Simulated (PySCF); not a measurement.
Gas-phase reaction: TiCl2(OH)2 + H2 + 2 Cl → TiCl4.H2O + H2O

Method: PySCF energies plus ideal-gas RRHO corrections (1 bar). † marks an energy on the PBE0/def2-TZVP geometry and frequencies; other levels use their own. 6-31G* has spherical d functions here. Open shells (unrestricted): Cl (multiplicity 2); the rest are closed-shell singlets. Spin-orbit splitting is ignored; it lowers the true energy and changes the entropy of Cl. B3LYP is the form with VWN-RPA correlation. Adducts (TiCl4.H2O) have no counterpoise correction, and HF, PBE, BLYP, B3LYP and PBE0 lack dispersion. TiCl2(OH)2, TiCl4.H2O: computed as isolated molecules; such fragments, hydroxides, amides, oligomers or adducts are transient or little studied in the gas.

HF/def2-TZVP† gives ΔH°(298 K) = -288 kJ.

### Question
What do PBE0/def2-SVP†, B3LYP/6-31G*, PBE0/def2-TZVP give?

### Answer
PBE0/def2-SVP†: -468 kJ; B3LYP/6-31G*: -385 kJ; PBE0/def2-TZVP: -473 kJ. For scale, ΔH°(298 K) is -288 kJ at this level, -476 kJ at ωB97M-V/def2-TZVP†, and runs from -593 to -237 kJ over the 19 levels computed.
